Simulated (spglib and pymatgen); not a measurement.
## NbIO2 structure problem

Space group Pnma (No. 62); a = 21.4195 Å, b = 3.8007 Å, c = 3.9668 Å, α = β = γ = 90.00°

```json
[
 {"atom": "Nb", "site": "4c", "symmetry": ".m.", "x": "0.0656", "y": "0.7500", "z": "0.4532"},
 {"atom": "I", "site": "4c", "symmetry": ".m.", "x": "0.1720", "y": "0.2500", "z": "0.5028"},
 {"atom": "O", "site": "4c", "symmetry": ".m.", "x": "0.4282", "y": "0.2500", "z": "0.4967"},
 {"atom": "O", "site": "4c", "symmetry": ".m.", "x": "0.0315", "y": "0.2500", "z": "0.5067"}
]
```

### Question
List the strongest reflections for Cu Kα radiation (λ = 1.54184 Å).

### Answer
Simulated powder pattern, Cu Kα, λ = 1.54184 Å (kinematic, ideal powder, no thermal factors, no anomalous dispersion; the 30 strongest lines at most, above 1 %, up to 2θ = 90°):

```csv
2θ (°),d (Å),I/Imax (%),hkl
8.26,10.710,12,(200)
16.55,5.355,9.0,(400)
22.80,3.901,81,(101)
25.69,3.468,20,(301)
28.81,3.099,100,(410)
30.72,2.911,5.9,(501)
32.90,2.722,22,(111)
33.47,2.677,28,(800)
35.03,2.562,14,(311)
38.98,2.311,43,(511)
41.24,2.189,13,(810)
44.34,2.043,16,(711)
44.39,2.041,23,(901)
45.75,1.983,16,(002)
47.87,1.900,16,(020)
51.18,1.785,4.0,(12 0 0)
53.65,1.708,15,(121)
54.96,1.671,27,(412)
55.11,1.667,5.1,(321)
57.00,1.616,7.9,(12 1 0)
57.86,1.594,9.4,(802)
59.66,1.550,10,(820)
63.27,1.470,6.3,(812)
66.15,1.413,15,(13 1 1)
67.33,1.391,13,(921)
68.36,1.372,9.3,(022)
75.97,1.253,5.3,(12 1 2)
77.41,1.233,5.7,(430)
78.29,1.221,7.6,(822)
83.16,1.162,5.3,(531)
```

Coordinates from mp-557685 of the Materials Project (computed, not measured). Analysis: spglib and pymatgen, 0.01 Å.
